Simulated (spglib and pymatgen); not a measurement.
```yaml
crystal:
  lattice:
    - [0.00000, 4.45380, 7.43109]
    - [4.29570, 0.00000, 7.43109]
    - [4.29570, 4.45380, 0.00000]
  atoms:
    - { symbol: Eu, position: [0.24702, 0.75298, 0.24702] }
    - { symbol: Eu, position: [0.75298, 0.24702, 0.75298] }
    - { symbol: Eu, position: [0.25000, 0.25000, 0.25000] }
    - { symbol: Eu, position: [0.75000, 0.75000, 0.75000] }
    - { symbol: Ge, position: [0.16469, 0.16469, 0.83531] }
    - { symbol: Ge, position: [0.83531, 0.83531, 0.16469] }
    - { symbol: Ge, position: [0.83391, 0.33069, 0.16609] }
    - { symbol: Ge, position: [0.16609, 0.66931, 0.83391] }
    - { symbol: Ge, position: [0.33069, 0.83391, 0.66931] }
    - { symbol: Ge, position: [0.66931, 0.16609, 0.33069] }
    - { symbol: Au, position: [0.66660, 0.66660, 0.33340] }
    - { symbol: Au, position: [0.33340, 0.33340, 0.66660] }
```

### Question
Compute the reciprocal basis b1, b2, b3 (a_i·b_j = 2π δ_ij).

### Answer
rows in 1/Å:
```
-0.7313   0.7054   0.4228
 0.7313  -0.7054   0.4228
 0.7313   0.7054  -0.4228
```

Zone volume 0.8724 Å⁻³.

### Question
Reduce the Γ-centred 4×4×4 Monkhorst–Pack mesh by symmetry and time reversal: how many points are left?

### Answer
18 of 64.

Coordinates from mp-1102390 of the Materials Project (computed, not measured). (spglib and pymatgen; tolerance 0.01 Å.)
